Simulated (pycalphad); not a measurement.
CALPHAD calculation (pycalphad, COST 507 light-alloy database (1999)), 1 atm. The database dates from 1999; later assessments differ in places, in temperatures and in the compounds included. Amounts are mole fractions of atoms.

### Question
Give the equilibrium state of W-14.9Al (at.%) at 1850 K.

### Answer
bcc, fraction 0.924, with 10.6 Al at.%; AL2W, fraction 0.076, with 66.7 Al at.%.

### Question
Give the equilibrium state of W-14.9Al (at.%) at 2250 K.

### Answer
bcc, fraction 0.881, with 7.2 Al at.%; liquid, fraction 0.119, with 71.8 Al at.%.

Database names, with the compositions (at.%) that they take in these runs: AL2W: Al 67 W 33.
